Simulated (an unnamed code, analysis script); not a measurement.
Entries from a set of simulations; values are calculated unless marked as measured. Some values are withheld and marked by numbers in brackets.

Cobalt: spin spirals and exchange. The structure is hexagonal, space group P6_3/mmc (No. 194). Conventional cell: a = 2.507 Å, b = 2.507 Å, c = 4.070 Å, α = 90.00°, β = 90.00°, γ = 120.00°. Nearest to Co lie 12 Co at 2.50 to 2.51 Å. The calculation used PBE, PAW set soft_2; spin spirals by the generalised Bloch theorem, no spin–orbit coupling (and 2 further levels or steps) in the unnamed code and analysis script 1, with cutoff 420 eV, 12×12×8 k-mesh, Fermi-Dirac occupations, smearing width 0.05 eV, cone angle 90 °, directions locked on, wavevectors 9, starting moments 1.69 1.69 μB in one of its runs. The lowest point of the path is q = 0 and the highest point is [1]. The program's warnings: symmetry auto disabled. No spin model is given, since this treatment keeps to cells with one magnetic atom. States with other phases between the sublattices can lie lower than any point of this path.

Q: Give the missing entries.

[1] highest point (Cobalt): 216 meV a magnetic atom. No spiral that was run lies below the ferromagnetic state at q = 0, and winding the moments costs up to 216 meV a magnetic atom.

Measured cost of this study's runs, whether or not they are used above (unnamed code, Co, 2 atoms, cutoff 420 eV), on shared hosts:

| run | level | k-mesh | hardware | runs | wall time |
| --- | --- | --- | --- | --- | --- |
| SCF (altered settings) | PBE, spin spiral | 12×12×8 | 4 threads of Arm Neoverse V1 | 1 | 2.7 min |
| SCF | PBE, spin-polarised | 12×12×8 | 1 thread of Arm Neoverse V1 | 2 | 8.2 to 26 s each |
| SCF, from a saved state | PBE, spin-polarised | 18×18×10 | 4 threads of Arm Neoverse V1 | 1 | 4.2 s |
| SCF, from a saved state | PBE, spin spiral | 12×12×8 | 1 thread of Arm Neoverse V1 | 9 | 2.7 to 12 min each |

Each time is that of one step. Some steps read the files of earlier runs, which need not all be listed here.

[Hosts, paths, dates, database ids (printed as entryN), source tags and the programs' standing remarks are cut or masked in the printed files.]
